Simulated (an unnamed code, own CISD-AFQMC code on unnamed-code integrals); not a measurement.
CH2S, SMILES `C=S` (excited triplet) (charge 0, multiplicity 3). This triplet is an excited state, 1.87 eV above the relaxed singlet at the level composite: frozen-core CCSD(T) with HF/cc-pV5Z and the correlation energy extrapolated as X^-3 from cc-pVQZ and cc-pV5Z, plus phaseless AFQMC minus CCSD(T) in cc-pVTZ // B3LYP-D3(BJ)/def2-TZVP (unnamed code), with a statistical error of ±0.01 eV.

Cartesian coordinates (Å):
```xyz
4

C     -0.1477     0.0113     0.1948
S      1.5129    -0.1334     0.4241
H     -0.5805     0.9808    -0.0156
H     -0.7616    -0.8772     0.1230
```
Charge 0, spin multiplicity 3.

Frozen-core energies in cc-pVDZ from the unnamed code at a geometry from B3LYP-D3(BJ)/def2-TZVP; the HF reference has <S^2> = 2.02 and the T1 diagnostic is 0.023.

```
level  energy (Ha)
-----  -----------
HF      -436.49656
MP2     -436.72418
CCSD    -436.75780
```

Q: Estimate the energies of CCSD(T), CCSDT, CCSDT(Q), phaseless AFQMC, CISD trial (own CISD-AFQMC code on the unnamed code integrals; ±0.27 mHa) and CCSDTQ, and give each level's difference from CCSDTQ.

A: 
```json
[
 {"level": "MP2", "energy (Ha)": "-436.72418", "difference from CCSDTQ (mHa)": "42.03"},
 {"level": "CCSD", "energy (Ha)": "-436.75780", "difference from CCSDTQ (mHa)": "8.41"},
 {"level": "CCSD(T)", "energy (Ha)": "-436.76486", "difference from CCSDTQ (mHa)": "1.35"},
 {"level": "CCSDT", "energy (Ha)": "-436.76576", "difference from CCSDTQ (mHa)": "0.45"},
 {"level": "CCSDT(Q)", "energy (Ha)": "-436.76623", "difference from CCSDTQ (mHa)": "-0.02"},
 {"level": "phaseless AFQMC, CISD trial (own CISD-AFQMC code on the unnamed code integrals; ±0.27 mHa)", "energy (Ha)": "-436.76601", "difference from CCSDTQ (mHa)": "0.20"},
 {"level": "CCSDTQ", "energy (Ha)": "-436.76621", "difference from CCSDTQ (mHa)": "0.00"}
]
```
